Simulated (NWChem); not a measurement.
```json
[
 {"": "A", "SMILES": "C1=N[SiH2]CO1", "formula": "C2H5NOSi", "geometry optimised at": "B3LYP/6-31G* (spherical d)"},
 {"": "B", "SMILES": "N#CC[SiH2]O", "formula": "C2H5NOSi", "geometry optimised at": "B3LYP/6-31G* (spherical d)"},
 {"": "C", "SMILES": "[O]=[Mg]", "formula": "MgO", "geometry optimised at": "PBE-D3(BJ)/def2-SVP"},
 {"": "D", "SMILES": "C(=O)/C=N/[SiH3]", "formula": "C2H5NOSi", "geometry optimised at": "B3LYP/6-31G* (spherical d)"}
]
```

Problem. Rank by dipole moment, lowest first, as NWChem gives it at Hartree-Fock/def2-TZVP. Flexible species stand in one conformer each, which need not be the lowest.

Solution. A (1.88 D), D (2.23 D), B (4.78 D), C (8.87 D)
